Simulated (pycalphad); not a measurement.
CALPHAD calculation (pycalphad, COST 507 light-alloy database (1999)), 1 atm. These are 1990s assessments: newer ones move some temperatures and phases. Kinetics are ignored, which matters at the lower temperatures.

Molar enthalpy of Mg-1.591Li (wt.%) in equilibrium (SER reference):

| T (K) | H (kJ/mol) | phases |
|---|---|---|
| 1050 | 29.85 | liquid |
| 1010 | 28.49 | liquid |
| 970 | 27.13 | liquid |
| 950 | 26.45 | liquid |
| 930 | 25.77 | liquid |
| 890 | 16.34 | hcp |
| 870 | 15.71 | hcp |
| 850 | 15.08 | hcp |
| 810 | 13.85 | hcp |
| 770 | 12.64 | hcp |
| 730 | 11.45 | hcp |
| 690 | 10.27 | hcp |
| 650 | 9.11 | hcp |
| 610 | 7.97 | hcp |
| 570 | 6.84 | hcp |
| 530 | 5.73 | hcp |
| 490 | 4.64 | hcp |
| 450 | 3.56 | hcp |
| 410 | 2.49 | hcp |
| 370 | 1.45 | hcp |

Cooling from 930 K to 890 K, across the freezing range, releases 9.4 kJ/mol, or 404 J/g. The slope is 34 J/(mol K) in the liquid and 31 J/(mol K) just below the solidus, where it includes any heat of precipitation. Liquidus 912 K, solidus 908 K. Changes were sought between steps of 20 K, so a narrower field can be missed.
